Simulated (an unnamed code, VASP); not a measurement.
# Cross-check of HfZnGa (HfZnGa in the AlB2 type) between VASP and the unnamed code, part 2 of 2

One calculation is typed for both programs; each brings its own data sets. How far apart do they land? The cell is generated by rule, not measured, and may not be a known phase. The cell is taken from a series of runs on this material, whose earlier steps may have relaxed, scaled, displaced or heated it; both programs get it as it stands.

VASP 6.6.1 and the unnamed code.

So far: Set-up; the unnamed code: relaxation of cell and atoms, PBE, pair 1; VASP: relaxation of cell and atoms, PBE, pair 1; Differences.

### 5. VASP: relaxation of cell and atoms, PBE, pair 2

Level of this step: PBE; plane waves and PAW (Hf_pv, Ga_d, Zn); invented cell (VASP).

The relaxed volume is the usual yardstick between codes: in a stiff, nearly cubic crystal its relative difference is about their pressure difference at one cell divided by the bulk modulus.

Input file INCAR:

```
SYSTEM = HfZnGa
PREC = Accurate
ENCUT = 500
EDIFF = 1E-07
NELM = 120
ISMEAR = 1
SIGMA = 0.2
LREAL = .FALSE.
ALGO = Normal
GGA = PE
NBANDS = 23
LASPH = .TRUE.
LORBIT = 11
LWAVE = .FALSE.
LCHARG = .FALSE.
ISIF = 3
IBRION = 2
NSW = 80
EDIFFG = -0.005
GGA_COMPAT = .FALSE.
NELMIN = 4
KPAR = 2
```

Input file POSCAR:

```
HfZnGa
1.0
    4.3119310000      0.0000000000      0.0000000000
   -2.1559650000      3.7342410000      0.0000000000
    0.0000000000      0.0000000000      3.1714500000
Hf Ga Zn
1 1 1
Direct
    0.0000000000      0.0000000000      0.0000000000
    0.3333332560      0.6666666667      0.5000000000
    0.6666665121      0.3333333333      0.5000000000
```

Input file KPOINTS:

```
Automatic mesh
0
Gamma
9 9 8
0 0 0
```

PAW data sets: Hf_pv, Ga_d and Zn (PBE family, release 64).

On the command line:

```bash
mpirun -np 2 vasp_std
```

Numbers of over 12 decimals in the logs are rounded to 6 here.

Log:

```text
[... set-up lines as in an earlier step ...]
 entering main loop
       N       E                     dE             d eps       ncg     rms          rms(c)
DAV:   1     0.213407878915E+03    0.21341E+03   -0.16976E+04  2816   0.227E+03
DAV:   2     0.111184385794E+01   -0.21230E+03   -0.20733E+03  2936   0.450E+02
DAV:   3    -0.155958961997E+02   -0.16708E+02   -0.16599E+02  3376   0.112E+02
DAV:   4    -0.159186948032E+02   -0.32280E+00   -0.32176E+00  3212   0.164E+01
[...]
DAV:  12    -0.150480834925E+02    0.18681E-05   -0.16918E-05  3263   0.301E-02    0.833E-03
DAV:  13    -0.150480834987E+02   -0.62737E-08   -0.13620E-06  3622   0.799E-03    0.554E-03
DAV:  14    -0.150480835825E+02   -0.83793E-07   -0.11717E-07  2143   0.226E-03
   1 F= -.15048084E+02 E0= -.15047194E+02  d E =-.150481E+02
[...]
2 F= -.15049363E+02 E0= -.15048658E+02  d E =-.127918E-02
[...]
3 F= -.15049414E+02 E0= -.15048745E+02  d E =-.133047E-02
[...]
4 F= -.15049498E+02 E0= -.15048877E+02  d E =-.834548E-04
[...]
5 F= -.15049536E+02 E0= -.15048899E+02  d E =-.121702E-03
[...]
reached required accuracy - stopping structural energy minimisation
```

Hardware: 2 MPI ranks of Intel Xeon Platinum 8488C (Sapphire Rapids), shared host.

Parts of OUTCAR (step 5):

```text
  Total        0.0006270      0.0006270      0.0041079      0.0000000      0.0000000     -0.0000000
  in kB        0.0196986      0.0196986      0.1290519      0.0000000      0.0000000     -0.0000000
  external PRESSURE =       0.0561497 kB  Pullay stress =       0.0000000 kB

 POSITION                                       TOTAL-FORCE (eV/Angst)
 -----------------------------------------------------------------------------------
      0.00000      0.00000     -0.00000        -0.000000     -0.000000     -0.000000
     -0.00000      2.48031      1.59542        -0.000000      0.000000     -0.000000
      2.14801      1.24016      1.59542         0.000000     -0.000000      0.000000
 -----------------------------------------------------------------------------------
    total drift:                                0.000170     -0.000003     -0.000000

  FREE ENERGIE OF THE ION-ELECTRON SYSTEM (eV)
  ---------------------------------------------------
  free  energy   TOTEN  =       -15.0495357539 eV

  energy  without entropy=      -15.0476244932  energy(sigma->0) =      -15.04889867

[... 1 part as in an earlier step ...]

[... 3 further parts left out ...]
[key lines of the parts left out:]
E-fermi :   5.2849
```

### 6. The unnamed code: relaxation of cell and atoms, PBE, pair 2

The same cell, functional, mesh and smearing now go to the unnamed code, which takes its cutoff from its data sets.

The cell is taken from a series of runs on this material, whose earlier steps may have relaxed, scaled, displaced or heated it; both programs get it as it stands.

Input file input.yaml:

```yaml
crystal:
  lattice:
    - [4.3119306581, 0.0, 0.0]
    - [-2.1559653291, 3.7342414893, 0.0]
    - [0.0, 0.0, 3.1714497567]
  atoms:
    - { symbol: Hf, position: [0.0, 0.0, 0.0] }
    - { symbol: Ga, position: [0.3333333333, 0.6666666667, 0.5] }
    - { symbol: Zn, position: [0.6666666667, 0.3333333333, 0.5] }
kpoints:
  mp_grid: { grid: [9, 9, 8] }
hamiltonian:
  xc: pbe
scf:
  occupations: { method: methfessel_paxton, width: 0.2 }
output:
  forces: true
  stress: true
  eigenvalues: true
relax:
  adjacent_minimum: "off"
  f_tol: 0.001
  max_steps: 60
  cell: { stress_tol: 0.01 }
```

On the command line:

```bash
dft run input.yaml --threads 4 --pin off --max-ram 10240MiB --backend cpu --events-out ev --progress --plain --runs-dir out
```

Log:

```text
[...]
Crystal: 3 atoms, lattice volume = 51.066 Å³
Basis set: ecut = 420 eV, 1001 PW (Γ), exchange–correlation on 60×60×48 points (8 copies of the dense FFT grid, shifted against one another)
Bands: 31, of which v1, the nominal top of the filled ones, is band 26 counted from 1 (25 counted from 0)
Symmetry: 12 space group operations
[...]
k-points: 60 of 648 (time reversal used)
[...]
--- Relaxed structure (5 steps of the walk, 5 accepted, 1 SCFs on fresh bases) ---
[...]
cell:  # Å, volume = 51.0472 Å³
    - [4.295460, 2.8757230362447813e-11, 0.0]
    - [-2.147730, 3.719977, 0.0]
    - [0.0, 0.0, 3.194643]
  atoms:
    - { symbol: Hf, position: [0, 0, 0.0] }
    - { symbol: Ga, position: [0.333333, 0.666667, 0.500000] }
    - { symbol: Zn, position: [0.666667, 0.333333, 0.500000] }
[key lines of the parts left out:]
SCF converged after 8 iterations
Free energy (F): -22824.523968 eV
Fermi energy:    15.763249 eV
P = ⅓ Tr σ = 0.0014 GPa (0.014 kbar)
```

It took 17 s on 4 threads of Arm Neoverse V1, shared host; peak memory 0.5 GiB.

### 7. Comparison

What differs besides the data sets and the points named for the pairs above, as far as they apply: the data sets hold 51 valence electrons in the unnamed code (on its default PAW (the set named soft_2) files) and 35 in VASP. Total energies have different zeros and are not compared.

Both answers:

| quantity | unnamed code | VASP | difference |
| --- | --- | --- | --- |
| volume (Å³) | 51.05 | 51.00 | +0.09 % |
| edge a after relaxation, in the typed setting (Å) | 4.295 | 4.296 | -0.01 % |
| edge c after relaxation, in the typed setting (Å) | 3.195 | 3.191 | +0.12 % |

### 8. Summary of results

```json
{
 "difference in edge c after relaxation, in the typed setting (relaxation of cell and atoms, PBE, pair 1)": "0.19 %",
 "difference in edge c after relaxation, in the typed setting (relaxation of cell and atoms, PBE, pair 2)": "0.12 %"
}
```

The difference in edge c after relaxation, in the typed setting is 0.19 % (relaxation of cell and atoms, PBE, pair 1), within the 1.2 % picked in this series as the mark of a large difference, as far as the stopping tolerances let one tell. The data sets hold unlike numbers of valence electrons (51 in the unnamed code and 35 in VASP), so part of the differences may come from the potentials. Such differences can come from data sets, numerical settings and the points named under the comparisons, not from the functional's error against experiment.

[Lines on the potential files, build, host, timing and source positions are cut from VASP's logs without a mark.]

[Logs are printed without paths, hosts, clocks, repeated set-up lines and the standing remarks that a program may print on its own settings, such as how far it seeks lower states.]

[Hosts, paths, dates, database ids (printed as entryN), source tags and the programs' standing remarks are cut or masked in the printed files.]

[VASP runs that did not converge can be left out without a line of their own.]
